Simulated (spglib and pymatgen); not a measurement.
Space group P-1 (No. 2); a = 7.044 Å, b = 7.301 Å, c = 7.309 Å, α = 70.42°, β = 84.94°, γ = 83.26°

```csv
atom,site,symmetry,x,y,z
La,2i,1,0.1569,0.2589,0.1523
La,2i,1,0.6235,0.2730,0.4096
W,2i,1,0.1572,0.2032,0.6452
W,2i,1,0.2772,0.7302,0.0606
O,2i,1,0.3471,0.3508,0.6459
O,2i,1,0.0136,0.2753,0.8476
O,2i,1,0.5079,0.2303,0.0964
O,2i,1,0.3404,0.5095,0.2554
O,2i,1,0.2723,0.9148,0.1793
O,2i,1,0.8121,0.4185,0.0899
O,2i,1,0.0229,0.7062,0.5351
O,2i,1,0.8561,0.0563,0.1986
O,2i,1,0.3184,0.0961,0.4713
```

Problem. Decompose the zone-centre vibrations into irreducible representations and say which are IR or Raman active.

Solution. Point group -1, 26 atoms in the primitive cell, 78 modes. Γ = 39Ag + 39Au. Acoustic: 3Au. IR active: 36Au. Raman active: 39Ag. Silent: none. (Labels as in phonopy's character tables, standard setting.)

Problem. State what symmetry allows for the dielectric, piezoelectric and elastic tensors.

Solution. 
```
Item                                                                                                                                                 Value
------------------------  --------------------------------------------------------------------------------------------------------------------------------
Point group                                                                                                                                             -1
Centre of inversion                                                                                                                                    yes
Chiral (Sohncke) group                                                                                                                                  no
Spontaneous polarisation                                                                                                                         forbidden
Dielectric tensor                                                                                     6 independent; non-zero ε11, ε22, ε33, ε23, ε13, ε12
Piezoelectric tensor                                                                                                                              all zero
Elastic tensor            21 independent; non-zero C11, C12, C13, C14, C15, C16, C22, C23, C24, C25, C26, C33, C34, C35, C36, C44, C45, C46, C55, C56, C66
```

(Cartesian frame: a along x, b in the xy plane; Voigt indices.)

Coordinates from mp-30162 of the Materials Project (computed, not measured). (spglib and pymatgen; tolerance 0.01 Å.)
